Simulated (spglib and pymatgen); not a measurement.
K2TeH6SeO10: a form to analyse

Space group C2/c (No. 15); a = 11.752 Å, b = 6.532 Å, c = 14.103 Å, α = γ = 90.00°, β = 106.84°

```json
[
 {"atom": "K", "site": "8f", "symmetry": "1", "x": "0.3500", "y": "0.2148", "z": "0.3556"},
 {"atom": "Te", "site": "4c", "symmetry": "-1", "x": "0.2500", "y": "0.2500", "z": "0.0000"},
 {"atom": "H", "site": "8f", "symmetry": "1", "x": "0.0970", "y": "0.0222", "z": "0.4330"},
 {"atom": "H", "site": "8f", "symmetry": "1", "x": "0.1589", "y": "0.2163", "z": "0.1364"},
 {"atom": "H", "site": "8f", "symmetry": "1", "x": "0.3922", "y": "0.0127", "z": "0.1090"},
 {"atom": "Se", "site": "4e", "symmetry": "2", "x": "0.0000", "y": "0.2208", "z": "0.2500"},
 {"atom": "O", "site": "8f", "symmetry": "1", "x": "0.4024", "y": "0.1136", "z": "0.0576"},
 {"atom": "O", "site": "8f", "symmetry": "1", "x": "0.2304", "y": "0.2935", "z": "0.1328"},
 {"atom": "O", "site": "8f", "symmetry": "1", "x": "0.1700", "y": "0.0147", "z": "0.4914"},
 {"atom": "O", "site": "8f", "symmetry": "1", "x": "0.1192", "y": "0.3671", "z": "0.2990"},
 {"atom": "O", "site": "8f", "symmetry": "1", "x": "0.0310", "y": "0.0766", "z": "0.1616"}
]
```

### Question
List the spots of the zero-order Laue zone for the beam along [1 -1 0].

### Answer
one of each Friedel pair, out to 0.44 1/Å (kinematic intensities, thin crystal, no double diffraction; above 0.5 % of the strongest):

| hkl | g (1/Å) | d (Å) | I (%) |
|---|---|---|---|
| 002 | 0.148 | 6.749 | 1.1 |
| 1 1 -1 | 0.182 | 5.504 | 1.8 |
| 111 | 0.202 | 4.960 | 27 |
| 1 1 -3 | 0.263 | 3.799 | 100 |
| 004 | 0.296 | 3.375 | 2.7 |
| 113 | 0.304 | 3.294 | 1.5 |
| 2 2 -1 | 0.351 | 2.849 | 3.9 |
| 220 | 0.354 | 2.824 | 12 |
| 114 | 0.367 | 2.728 | 0.5 |
| 221 | 0.372 | 2.687 | 2.8 |
| 2 2 -3 | 0.390 | 2.566 | 11 |
| 222 | 0.403 | 2.480 | 43 |
| 2 2 -4 | 0.427 | 2.340 | 3.0 |
| 115 | 0.433 | 2.309 | 12 |
| 006 | 0.444 | 2.250 | 21 |
| 223 | 0.445 | 2.249 | 8.2 |

The structure is the DFT-relaxed one (GGA, GGA+U or r2SCAN) of Materials Project entry mp-723043. (spglib and pymatgen; tolerance 0.01 Å.)
